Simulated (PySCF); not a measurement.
Gas-phase reaction: SnHF3 + 2 HF → SnH3F + 2 F2

Method: PySCF energies plus ideal-gas RRHO corrections (1 bar). † marks an energy on the PBE0/def2-TZVP geometry and frequencies. CCSD(T) freezes the core. All species are closed-shell singlets. B3LYP is the form with VWN-RPA correlation. Sn: scalar-relativistic def2 core potential, no spin-orbit coupling. SnHF3, SnH3F: computed as isolated molecules; such fragments, hydroxides, amides, oligomers or adducts are transient or little studied in the gas. CCSD(T) isn't extrapolated to the basis-set limit; its ΔH°(298 K) is 1098.6 kJ in def2-SVP and 1156.9 kJ in def2-TZVPP. The harmonic model lacks anharmonicity and excited electronic states, which grow with temperature; levels with a mode under 35 cm⁻¹ are left out.

```tsv
level	ΔE electronic, kJ	ΔH°(298 K), kJ	ΔS°(298 K), J/K	ΔG°(1000 K), kJ
B3LYP/def2-TZVP†	1145	1128	9	1124
CCSD(T)/def2-SVP†	1115	1099	9	1095
HF/def2-TZVP†	1248	1232	9	1228
PBE0/def2-SVP†	1088	1071	9	1068
ωB97X-V/def2-TZVP†	1152	1136	9	1132
```
ΔH° is lowest at PBE0/def2-SVP† and highest at HF/def2-TZVP†. No reference value is set beside these.
